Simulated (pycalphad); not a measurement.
All values are pycalphad results on the COST 507 light-alloy database (1999) (1 atm), not direct measurements. The database dates from 1999; later assessments differ in places, in temperatures and in the compounds included. Amounts are mole fractions of atoms.

Task: Give the equilibrium state of Al-20.16Sn-0.8136Zn (wt.%) at 900 K.

Result: 
```
T = 900.00 K, P = 101325 Pa, N = 1 mol of atoms
G = -37980 J/mol, H = 27477 J/mol, S = 72.73 J/(mol K)  (SER reference)
chemical potentials (J/mol): Al -35883, Sn -70679, Zn -85086
phase             fraction      x(Al)      x(Sn)      x(Zn)
LIQUID              0.8850     0.9342     0.0615     0.0043
FCC_A1              0.1150     0.9970     0.0015     0.0015
```

Task: Give the equilibrium state of Al-20.16Sn-0.8136Zn (wt.%) at 420 K.

Result: fcc, fraction 0.945, with <0.01 Sn, 1.0 Zn wt.%; bct (Sn), fraction 0.055, with 99.89 Sn, 0.04 Zn wt.%.

FCC_A1 is fcc.
